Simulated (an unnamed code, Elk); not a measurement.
# How far do independent atoms describe Al3In?, part 2 of 2

The structure of Al3In used here is made up (a known structure type with other elements) and was relaxed beforehand with PBE. The aim is the Fourier transform of its all-electron density, F(hkl), set beside the sum over free spherical atoms that refinements use.

Elk 11.2.3 (patched build); all-electron DFT.

So far: Set-up; Ground state and structure factors; The highest occupied states alone.

The structure was built from a prototype and need not be the compound's stable phase.

### 4. Another functional

Level of this step: DFT, LDA (Perdew-Wang), all-electron APW+lo, Dirac cores, scalar-relativistic bands, static density, no spin (Elk).

The difference from free atoms is small, so it is set against the change that LDA (Perdew-Wang) makes.

File elk.in:

```
tasks
  0
  195

xctype
  3

spinpol
  .false.

rgkmax
  7.0

gmaxvr
  14.0

lmaxo
  7

lmaxapw
  8

swidth
  0.002

tshift
  .false.

ramdisk
  .false.

hmaxvr
  5.5

maxscl
  120

epspot
  1e-06

sppath
  './'

avec
  5.72319924451 0.00000000000 0.00000000000
  0.00000000000 9.39147403736 0.00000000000
  0.00000000000 0.00000000000 9.78395828284

atoms
  2
  'In.in'
  1
  0.0000000000 0.5000000000 0.1625796907   0.000000 0.000000 0.000000
  'Al.in'
  3
  0.0000000000 0.0000000000 0.8188848663   0.000000 0.000000 0.000000
  0.5000000000 0.0000000000 0.3495584869   0.000000 0.000000 0.000000
  0.5000000000 0.5000000000 0.6640769562   0.000000 0.000000 0.000000

ngridk
  7 5 5
```

Started as:

```
OMP_NUM_THREADS=4 elk
```

Numbers of over 12 decimals in the logs are rounded to 6 here.

The program printed:

```text
┌─────────────────────────┐
│ Elk code version 11.2.3 │
└─────────────────────────┘

All units are atomic (Hartree, Bohr, etc.)

┌─────────────────────────────────────────────────┐
│ Ground-state run starting from atomic densities │
└─────────────────────────────────────────────────┘

Lattice vectors :
   5.723199245       0.000000000       0.000000000
   0.000000000       9.391474037       0.000000000
   0.000000000       0.000000000       9.783958283

Reciprocal lattice vectors :
   1.097844936       0.000000000       0.000000000
[...]
species : 2 (Al)
[...]
atom 2                    :    11.15216684     (  0.4895897828E-03)
   atom 3                    :    11.16047142     (  0.4904309004E-03)
 total in muffin-tins        :    80.94031464
 total calculated charge     :    87.99840247
 total charge                :    88.00000000
 error                       :   0.1597533097E-02

┌──────────────────────────────┐
│ Self-consistent loop stopped │
└──────────────────────────────┘

Warning : core states of species 1 leak from the muffin-tin :   0.1279118710E-03

Warning : core states of species 2 leak from the muffin-tin :   0.4904309004E-03

Wrote STATE.OUT
[key lines of the parts left out:]
total energy                :     -6603.8258670009
```

Against the first run R = 0.06 %; the largest change is -0.058 at 200.

### 5. A coarser k-mesh

About half the k-points along each axis test the sampling.

elk.in, as its differences from that of step 4:

```diff
@@ -5,3 +5,3 @@
 xctype
-  3
+  20
 
@@ -60,2 +60,2 @@
 ngridk
-  7 5 5
+  4 2 2
```

Started as:

```
OMP_NUM_THREADS=4 elk
```

The program printed:

```text
┌─────────────────────────┐
│ Elk code version 11.2.3 │
└─────────────────────────┘

All units are atomic (Hartree, Bohr, etc.)

┌─────────────────────────────────────────────────┐
│ Ground-state run starting from atomic densities │
└─────────────────────────────────────────────────┘

Lattice vectors :
   5.723199245       0.000000000       0.000000000
   0.000000000       9.391474037       0.000000000
   0.000000000       0.000000000       9.783958283

Reciprocal lattice vectors :
   1.097844936       0.000000000       0.000000000
[...]
species : 2 (Al)
[...]
atom 2                    :    11.13565551     (  0.4623066521E-03)
   atom 3                    :    11.14160794     (  0.4628616870E-03)
 total in muffin-tins        :    80.84100241
 total calculated charge     :    87.99847035
 total charge                :    88.00000000
 error                       :   0.1529654306E-02

┌──────────────────────────────┐
│ Self-consistent loop stopped │
└──────────────────────────────┘

Warning : core states of species 1 leak from the muffin-tin :   0.1295440588E-03

Warning : core states of species 2 leak from the muffin-tin :   0.4628616870E-03

Wrote STATE.OUT
[key lines of the parts left out:]
total energy                :     -6611.7046588152
```

Against the first run R = 0.00 %; the largest change is -0.033 at 020.

### 6. Basis size

A smaller basis shows how fast F responds to it; the change is likely larger than the basis error of the first run, but doesn't show convergence.

elk.in, as its differences from that of step 5:

```diff
@@ -11,3 +11,3 @@
 rgkmax
-  7.0
+  5.5
 
@@ -60,2 +60,2 @@
 ngridk
-  4 2 2
+  7 5 5
```

Started as:

```
OMP_NUM_THREADS=4 elk
```

The program printed:

```text
┌─────────────────────────┐
│ Elk code version 11.2.3 │
└─────────────────────────┘

All units are atomic (Hartree, Bohr, etc.)

┌─────────────────────────────────────────────────┐
│ Ground-state run starting from atomic densities │
└─────────────────────────────────────────────────┘

Lattice vectors :
   5.723199245       0.000000000       0.000000000
   0.000000000       9.391474037       0.000000000
   0.000000000       0.000000000       9.783958283

Reciprocal lattice vectors :
   1.097844936       0.000000000       0.000000000
[...]
species : 2 (Al)
[...]
atom 2                    :    11.12957111     (  0.4625314905E-03)
   atom 3                    :    11.13839355     (  0.4633744656E-03)
 total in muffin-tins        :    80.81668029
 total calculated charge     :    87.99847547
 total charge                :    88.00000000
 error                       :   0.1524534470E-02

┌──────────────────────────────┐
│ Self-consistent loop stopped │
└──────────────────────────────┘

Warning : core states of species 1 leak from the muffin-tin :   0.1300481921E-03

Warning : core states of species 2 leak from the muffin-tin :   0.4633744656E-03

Wrote STATE.OUT
[key lines of the parts left out:]
total energy                :     -6611.6618076081
```

Against the first run R = 0.01 %; the largest change is +0.019 at 220.

### 7. Settings against the effect

| run | R against the first run (%) | R against neutral atoms, low angle (%) |
| --- | --- | --- |
| PBE, rgkmax 7 | 0.00 | 0.26 |
| LDA (Perdew-Wang) | 0.06 | 0.28 |
| k-mesh 4×2×2 | 0.00 | 0.26 |
| rgkmax 5.5 | 0.01 | 0.26 |

### 8. Results

```
R against neutral atoms, sin θ/λ < 0.3 Å⁻¹ : 0.26 %
R against neutral atoms, 0.3 to 0.69 Å⁻¹   : 0.10 %
```

In words: Independent neutral atoms miss the calculated amplitudes by R = 0.26 % below 0.3 Å⁻¹ and 0.10 % from there to 0.69 Å⁻¹; by shells, 0.15 % below 0.15 Å⁻¹ (3 forms), 0.28 % 0.15 to 0.3 (14 forms), 0.06 % 0.3 to 0.45 (35 forms), 0.12 % above 0.45 (97 forms). Bonding, aspherical density and the tables' own atoms all enter these figures, and the runs don't part them. The largest change of an amplitude is -0.32 electrons, at 012. The window's part falls from 11.9 electrons at the origin to at most 0.22 between 0.45 and 0.69 Å⁻¹. Below 0.3 Å⁻¹ the changes that finished (LDA (Perdew-Wang), k-mesh 4×2×2 and rgkmax 5.5) move F by R = 0.04 % at most, against the 0.26 % that separates it from free atoms. Part of the difference isn't bonding: the tables are fits to free atoms and ions calculated by other methods than this functional. Thermal motion, anomalous dispersion and extinction are left out.

[Logs are printed without paths, hosts, clocks, repeated set-up lines and the standing remarks that a program may print on its own settings, such as how far it seeks lower states.]

[Hosts, paths, dates, database ids (printed as entryN), source tags and the programs' standing remarks are cut or masked in the printed files.]
